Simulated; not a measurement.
C2H7BrClNOSi (SMILES CN(C)[Si](O)(Cl)Br), singlet, at a GFN2-xTB geometry; SC-NEVPT2/STO-3G, CASSCF(6,6).

Input for the program:
Input for the program:
```yaml
crystal:
  periodic: [false, false, false]
  atoms:
    - {symbol: C, position_ang: [-2.04550907, -1.18398055, -1.27543130]}
    - {symbol: N, position_ang: [-1.11414716, -0.07566356, -1.26825486]}
    - {symbol: C, position_ang: [-1.74855763, 1.17622829, -1.61549420]}
    - {symbol: Si, position_ang: [0.34580332, -0.17672381, -0.38585949]}
    - {symbol: O, position_ang: [1.02447144, -1.63293436, -0.55294999]}
    - {symbol: Cl, position_ang: [1.56256030, 1.31845641, -0.97617986]}
    - {symbol: Br, position_ang: [0.06227645, -0.12706072, 1.80010840]}
    - {symbol: H, position_ang: [-2.49281921, -1.27649837, -2.26753977]}
    - {symbol: H, position_ang: [-1.52590870, -2.10713362, -1.03317911]}
    - {symbol: H, position_ang: [-2.84626809, -1.03215985, -0.54454984]}
    - {symbol: H, position_ang: [-2.52554245, 1.44245351, -0.89111042]}
    - {symbol: H, position_ang: [-1.01033014, 1.97261711, -1.64569408]}
    - {symbol: H, position_ang: [-2.21035269, 1.08599176, -2.60123805]}
    - {symbol: H, position_ang: [1.39443317, -1.93813746, -1.37645540]}
basis:
  gaussian:
    orbitals: STO-3G
magnetization: {spin_polarized: false}
correlation: {method: sc_nevpt2, electrons: all, active_space: {window: {electrons: 6, orbitals: 6}}}
```

What the program printed (banner, timings and long lists left out):

```
Functional definition: HF
759 factors; integrals over basis functions are off by at most 3.5e-5 eV
mean field evaluation 1: about -95004.0917 eV, gradient 2.9e1 eV
mean field evaluation 2: about -95004.3505 eV, gradient 2.9e1 eV
mean field evaluation 4: about -95007.6959 eV, gradient 1.5e0 eV
mean field evaluation 8: about -95007.7062 eV, gradient 3.9e-5 eV
mean field -95007.70624105 eV, -3491.4688058222 hartree, gradient 2.9e-6 eV, S^2 0.000000; 0 other end points of the search recorded, 0 dependent functions left out
reference -95007.70624105 eV, -3491.4688058222 hartree; 50, 50 occupied and 13, 13 virtual orbitals, 759 factors
state -95008.87120092 eV, -3491.5116173081 hartree
state -95008.87120092 eV, -3491.5116173081 hartree; corrected -95014.04378844 eV, -3491.7017063932 hartree
state -95008.53367813 eV, -3491.4992135741 hartree
state -95008.53367813 eV, -3491.4992135741 hartree; corrected -95014.03877239 eV, -3491.7015220566 hartree
state -95008.87120092 eV, -3491.5116173081 hartree; corrected -95014.04378844 eV, -3491.7017063932 hartree
Total energy: -95014.04378844 eV, -3491.7017063932 hartree
```
